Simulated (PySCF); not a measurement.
Gas-phase reaction: (CH₃)₂SiH₂ + 2 C₅H₈ (cyclic) → Si + 4 C₃H₆ (propylene)

Energies from PySCF, thermal terms from the rigid-rotor harmonic-oscillator model, ideal gas at 1 bar. † marks an energy on the PBE0/def2-TZVP geometry and frequencies; other levels use their own. CCSD(T) freezes the core. 6-31G* has spherical d functions here. Open shells (unrestricted): Si (multiplicity 3, electronic degeneracy 9); the rest are closed-shell singlets. Spin-orbit splitting is ignored; it lowers the true energy and changes the entropy of Si. B3LYP is the form with VWN-RPA correlation. CCSD(T) isn't extrapolated to the basis-set limit. The harmonic model lacks anharmonicity and excited electronic states, which grow with temperature; levels with a mode under 35 cm⁻¹ are left out. Internal rotation in (CH₃)₂SiH₂, C₃H₆ (propylene) is treated as a harmonic vibration of one conformer, which makes the entropy rough.

ΔH° and ΔS° at 298 K: B3LYP/6-31G* 501 kJ, 348 J/K; B3LYP/def2-TZVP† 484 kJ, 350 J/K; CCSD(T)/def2-SVP† 509 kJ, 350 J/K; M06-2X/def2-TZVP† 552 kJ, 350 J/K; PBE/def2-TZVP† 541 kJ, 350 J/K.

With the heat capacities included, give log10 K (1 bar) at 500, 1000, 1200, 1400, 2500 K from B3LYP/6-31G*, B3LYP/def2-TZVP†, CCSD(T)/def2-SVP†, M06-2X/def2-TZVP†, PBE/def2-TZVP†.


| T (K) | B3LYP/6-31G* | B3LYP/def2-TZVP† | CCSD(T)/def2-SVP† | M06-2X/def2-TZVP† | PBE/def2-TZVP† |
|---|---|---|---|---|---|
| 500 | -34.1 | -32.2 | -34.8 | -39.4 | -38.2 |
| 1000 | -8.0 | -7.0 | -8.3 | -10.6 | -10.0 |
| 1200 | -3.7 | -2.9 | -3.9 | -5.8 | -5.4 |
| 1400 | -0.7 | 0.1 | -0.9 | -2.5 | -2.1 |
| 2500 | 7.1 | 7.5 | 7.0 | 6.1 | 6.3 |
